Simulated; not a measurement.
Predicting one run from its neighbours: the energy against the cutoff, CsCl (P4mm, 2 atoms in the cell)

```
CELL_PARAMETERS angstrom
      4.14060     0.00000     0.00000
      0.00000     4.14060     0.00000
      0.00000     0.00000     4.14060
ATOMIC_POSITIONS crystal
  Cs 0.00000 0.00000 0.01208
  Cl 0.50000 0.50000 0.50000
```

Method: PBE (plane waves, PAW).

Base settings: basis.ecutwfc = 30.9 Ry; kpoints.mp_grid.grid = 6 6 6; hamiltonian.xc = pbe; hamiltonian.pseudopotentials = {kind: paw} (the program's default PAW files); scf.occupations.method = fermi_dirac; scf.occupations.width = 0.0015 Ry.

The last step of the ladder, which sets the zero, is basis.ecutwfc = 74.2 Ry.

The starting cell has typed, rounded lattice constants, without a prior relaxation at this level. Its lattice was rescaled by up to half a per cent. One atom was moved a little off its site on purpose.

An empirical form for the window shown: the miss falls exponentially with the largest wave vector, which goes as √cutoff: ln(ΔF) = a + b·√cutoff.

| basis.ecutwfc | √cutoff (√Ry) | F less the last step's (meV/atom) | ln of it |
|---|---|---|---|
| 10.7 Ry | 3.271 | 1380.02 | 7.230 |
| 12.5 Ry | 3.536 | 665.94 | 6.501 |
| 14 Ry | 3.742 | 351.67 | 5.863 |
| 15.4 Ry | 3.924 | ? | ? |
| 16.9 Ry | 4.111 | 100.36 | 4.609 |

Task: Fit the line to the 4 rows given and predict the withheld one.

Result: Means: x̄ = 3.6650, ȳ = 6.0508. Σ(x − x̄)(y − ȳ) = -1.180 and Σ(x − x̄)² = 0.3767, so b = -3.133 and a = ȳ − b·x̄ = 17.533; ΔF halves for each 0.22 in √cutoff. The largest residual of the fitted rows is 0.055. At x = 3.924 the line gives 5.239, that is 188 meV/atom. The run gave 192.41 meV/atom, a miss of 4.41 meV/atom (2 %). The table is a window of a longer ladder. The rows were chosen because the form fits them, the withheld one included, so this shows the method and is no test of the form.

Left out of this page: 10 runs of the series outside the window shown, repeating another row's setting, or not comparable.

Keys are those of the program.
